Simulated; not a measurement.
Molecule: cyanogen, C2N2 (charge 0, singlet). 
Coordinates optimised at B3LYP-D3(BJ)/def2-TZVP:
```xyz
4

N      0.0000     0.0000    -1.8403
C      0.0000     0.0000    -0.6880
C      0.0000     0.0000     0.6880
N      0.0000     0.0000     1.8403
```
Charge 0, spin multiplicity 1.

Total electronic energies in hartree. Correlated levels leave the core frozen unless marked. Spin-orbit coupling is left out. No relativistic terms. Basis-set limits of correlation are two-point, X^-3; Hartree-Fock from the larger set.

The Hartree-Fock reference is unstable (checked in the largest basis), which strains HF and MP2. 

```csv
level,program,energy (Eh)
HF/cc-pVDZ,unnamed code,-184.60446
BLYP/def2-TZVPD,unnamed code,-185.70157
revPBE-D3(BJ)/def2-TZVPD,unnamed code + dftd3,-185.69321
B97M-V/def2-TZVPD,unnamed code,-185.71364
B3LYP-D3(BJ)/def2-TZVPD,unnamed code + dftd3,-185.73340
PBE0-D3(BJ)/def2-TZVP,unnamed code + dftd3,-185.50507
CAM-B3LYP-D4/def2-TZVPD,unnamed code + dftd4,-185.63991
B2PLYP-D4/def2-TZVPD,unnamed code + dftd4,-185.59775
RI-MP2/aug-cc-pVTZ,unnamed code,-185.33231
SCS-MP2/cc-pwCVTZ,unnamed code,-185.31801
SCS-MP2/cc-pVQZ,unnamed code,-185.36235
CCSD/STO-3G,unnamed code,-182.52189
CCSD(T)/cc-pVDZ,unnamed code,-185.18885
"CCSD(T)/CBS(aug-cc-pVTZ,aug-cc-pVQZ)",unnamed code,-185.4322
"CCSD(T)/CBS(cc-pVTZ,cc-pVQZ)",unnamed code,-185.4322
```

Totals of different functionals don't rank their quality; only differences between species are comparable.
